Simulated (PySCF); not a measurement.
Gas-phase reaction: 2 Si2H5 + C4H8 (cis-2-butene) → 2 vinylsilane + Si2H6

Energies from PySCF, thermal terms from the rigid-rotor harmonic-oscillator model, ideal gas at 1 bar. † marks an energy on the PBE0/def2-TZVP geometry and frequencies; other levels use their own. MP2 freezes the core. Open shells (unrestricted): Si2H5 (multiplicity 2); the rest are closed-shell singlets. B3LYP is the form with VWN-RPA correlation. Si2H5: computed as isolated molecules; such fragments, hydroxides, amides, oligomers or adducts are transient or little studied in the gas. MP2 isn't extrapolated to the basis-set limit.

PBE/def2-SVP gives ΔH°(298 K) = -132 kJ.

**Question.** What do B3LYP/def2-TZVP†, MP2/def2-SVP†, LDA/def2-TZVP† give?

**Answer.** B3LYP/def2-TZVP†: -180 kJ; MP2/def2-SVP†: -161 kJ; LDA/def2-TZVP†: -148 kJ. For scale, ΔH°(298 K) is -132 kJ at this level, -197 kJ at ωB97M-V/def2-TZVP†, and runs from -197 to -121 kJ over the 18 levels computed († marks an energy on the PBE0/def2-TZVP geometry).
